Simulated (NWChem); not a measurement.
# CH3BFIO; SMILES O(B(F)I)C

```xyz
8

B      0.6123    -1.0652     0.0000
F      1.9238    -1.2849     0.0000
I     -0.0535     1.0010     0.0000
O     -0.2146    -2.1211     0.0000
C     -1.6333    -2.1268     0.0000
H     -1.9872    -2.6676    -0.9003
H     -1.9872    -2.6676     0.9003
H     -2.0514    -1.0986     0.0000
```
Atoms are numbered in this order, from 1.

Results from NWChem. Geometry: optimised at PBE-D3(BJ)/def2-SVP. def2 effective core potentials on I; no spin-orbit coupling. Level MN15/def2-SVP: energy and gradient on several grids; changes count from the extra-fine grid, which is no exact limit either.

### Question
Which is the coarsest grid (fine; xcoarse; xfine; medium; coarse) from which on the energy stays within 500 μHa and each gradient component within 500 μHa/bohr of xfine?

### Answer
medium.
| grid | size of the energy change (μHa) | largest change of a gradient component (μHa/bohr) | time, medium = 1 (rough) |
|---|---|---|---|
| xcoarse | 10000 | 3000 | about 1 |
| coarse | 1000 | 200 | about 1 |
| medium | < 10 | < 30 | about 1 |
| fine | < 10 | < 30 | about 1 |
| xfine | < 10 | < 30 | 2 |
